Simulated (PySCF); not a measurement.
Gas-phase reaction: 2 AlCl3.H2O + OH = Al(OH)3 + 5 Cl + AlH2Cl

Energies from PySCF, thermal terms from the rigid-rotor harmonic-oscillator model, ideal gas at 1 bar. † marks an energy on the PBE0/def2-TZVP geometry and frequencies; other levels use their own. CCSD(T) freezes the core. 6-31G* has spherical d functions here. Open shells (unrestricted): OH (multiplicity 2, electronic degeneracy 4), Cl (multiplicity 2, electronic degeneracy 6); the rest are closed-shell singlets. Spin-orbit splitting is ignored; it lowers the true energy and changes the entropy of OH, Cl. Adducts (AlCl3.H2O) have no counterpoise correction, and HF, PBE, BLYP, B3LYP and PBE0 lack dispersion. AlCl3.H2O, Al(OH)3, AlH2Cl: computed as isolated molecules; such fragments, hydroxides, amides, oligomers or adducts are transient or little studied in the gas. CCSD(T) isn't extrapolated to the basis-set limit; its ΔH°(298 K) is 1281.9 kJ in def2-SVP and 1306.9 kJ in def2-TZVPP. The harmonic model lacks anharmonicity and excited electronic states, which grow with temperature; levels with a mode under 35 cm⁻¹ are left out. Soft modes under 120 cm⁻¹ make the harmonic entropy rough for AlCl3.H2O.

ΔH° and ΔS° at 298 K: CCSD(T)/def2-SVP† 1282 kJ, 460 J/K; CCSD(T)/def2-TZVPP† 1307 kJ, 460 J/K; HF/6-31G* 1051 kJ, 460 J/K; HF/def2-TZVP† 1056 kJ, 460 J/K.

**Question.** With the heat capacities included, give log10 K (1 bar) at 500, 600, 1000, 2000, 2500 K from CCSD(T)/def2-SVP†, CCSD(T)/def2-TZVPP†, HF/6-31G*, HF/def2-TZVP†.

**Answer.** 
```
T (K)  CCSD(T)/def2-SVP†  CCSD(T)/def2-TZVPP†  HF/6-31G*  HF/def2-TZVP†
-----  -----------------  -------------------  ---------  -------------
500               -109.9               -112.5      -85.8          -86.3
600                -87.6                -89.8      -67.5          -67.9
1000               -43.0                -44.3      -30.9          -31.1
2000                -9.5                -10.1       -3.5           -3.6
2500                -2.8                 -3.3        2.0            1.9
```
